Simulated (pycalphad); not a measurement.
All values are pycalphad results on the COST 507 light-alloy database (1999) (1 atm), not direct measurements. These are 1990s assessments: newer ones move some temperatures and phases. Amounts are mole fractions of atoms.

Give the equilibrium state of Zn-8.28Sn (at.%) at 147 °C.

hcp (Zn), fraction 0.917, with 0.01 Sn at.%; bct (Sn), fraction 0.083, with 99.57 Sn at.%.

Give the equilibrium state of Zn-8.28Sn (at.%) at 247 °C.


```
T = 520.00 K, P = 101325 Pa, N = 1 mol of atoms
G = -23918 J/mol, H = 6908 J/mol, S = 59.28 J/(mol K)  (SER reference)
chemical potentials (J/mol): Zn -23402, Sn -29631
phase             fraction      x(Zn)      x(Sn)
HCP_ZN              0.8937     0.9991   0.000899
LIQUID              0.1063     0.2284     0.7716
```

HCP_ZN is hcp (Zn).
